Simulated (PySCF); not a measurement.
Gas-phase reaction: SiCl2F2 ⇌ SiCl + F2 + Cl

Energies from PySCF, thermal terms from the rigid-rotor harmonic-oscillator model, ideal gas at 1 bar. † marks an energy on the PBE0/def2-TZVP geometry and frequencies; other levels use their own. 6-31G* has spherical d functions here. Open shells (unrestricted): SiCl (multiplicity 2, electronic degeneracy 4), Cl (multiplicity 2, electronic degeneracy 6); the rest are closed-shell singlets. Spin-orbit splitting is ignored; it lowers the true energy and changes the entropy of SiCl, Cl. B3LYP is the form with VWN-RPA correlation. The harmonic model lacks anharmonicity and excited electronic states, which grow with temperature; levels with a mode under 35 cm⁻¹ are left out.

ΔH° and ΔS° at 298 K: B3LYP/def2-TZVP† 1340 kJ, 286 J/K; BLYP/def2-TZVP† 1287 kJ, 286 J/K; HF/6-31G* 1274 kJ, 289 J/K.

With the heat capacities included, give log10 K (1 bar) at 500, 1000, 1200, 1800, 2000 K from B3LYP/def2-TZVP†, BLYP/def2-TZVP†, HF/6-31G*.


```tsv
T (K)	B3LYP/def2-TZVP†	BLYP/def2-TZVP†	HF/6-31G*
500	-125.0	-119.5	-118.0
1000	-55.1	-52.4	-51.5
1200	-43.5	-41.2	-40.5
1800	-24.2	-22.7	-22.1
2000	-20.4	-19.0	-18.5
```
